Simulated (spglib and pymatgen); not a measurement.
Space group Pnnm (No. 58); a = 12.7823 Å, b = 15.6016 Å, c = 3.4580 Å, α = β = γ = 90.00°

```json
[
 {"atom": "Zr", "site": "4g", "symmetry": "..m", "x": "0.0243", "y": "0.1060", "z": "0.0000"},
 {"atom": "Zr", "site": "4g", "symmetry": "..m", "x": "0.4123", "y": "0.2489", "z": "0.0000"},
 {"atom": "Zr", "site": "4g", "symmetry": "..m", "x": "0.0878", "y": "0.5786", "z": "0.0000"},
 {"atom": "Zr", "site": "4g", "symmetry": "..m", "x": "0.3342", "y": "0.4823", "z": "0.0000"},
 {"atom": "Zr", "site": "4g", "symmetry": "..m", "x": "0.1945", "y": "0.2070", "z": "0.5000"},
 {"atom": "Zr", "site": "4g", "symmetry": "..m", "x": "0.6207", "y": "0.0867", "z": "0.0000"},
 {"atom": "Fe", "site": "4g", "symmetry": "..m", "x": "0.2591", "y": "0.0905", "z": "0.0000"},
 {"atom": "S", "site": "4g", "symmetry": "..m", "x": "0.0633", "y": "0.2879", "z": "0.0000"},
 {"atom": "S", "site": "4g", "symmetry": "..m", "x": "0.8128", "y": "0.1515", "z": "0.0000"}
]
```

Question: Compute the powder pattern for Fe Kα radiation (λ = 1.93735 Å).

Answer: Simulated powder pattern, Fe Kα, λ = 1.93735 Å (kinematic, ideal powder, no thermal factors, no anomalous dispersion; the 30 strongest lines at most, above 1 %, up to 2θ = 90°):

```
2θ (°)  d (Å)  I/Imax (%)    hkl
------  -----  ----------  -----
16.73   6.659          12  (120)
39.98   2.834          24  (221)
41.68   2.723          15  (430)
42.30   2.685          63  (301)
42.95   2.646          11  (311)
43.74   2.600          26  (060)
44.91   2.536          45  (141)
45.16   2.523          40  (510)
45.26   2.517          57  (350)
47.00   2.429          20  (520)
47.43   2.409          11  (260)
47.64   2.398          76  (241)
47.91   2.386         100  (331)
49.34   2.321          13  (411)
49.43   2.317          54  (051)
51.06   2.247          25  (421)
52.36   2.196          11  (170)
53.88   2.138          15  (540)
56.76   2.038          15  (511)
60.32   1.928         9.5  (180)
68.15   1.729          39  (002)
70.76   1.673         8.6  (290)
72.00   1.648          14  (660)
77.83   1.542          19  (731)
78.05   1.538          10  (191)
79.74   1.511         9.8  (571)
83.39   1.456          13  (391)
84.25   1.444        10.0  (811)
85.56   1.426          14  (512)
85.63   1.425          20  (352)
```

Coordinates from mp-1207526 of the Materials Project (computed, not measured). Analysis: spglib and pymatgen, 0.01 Å.
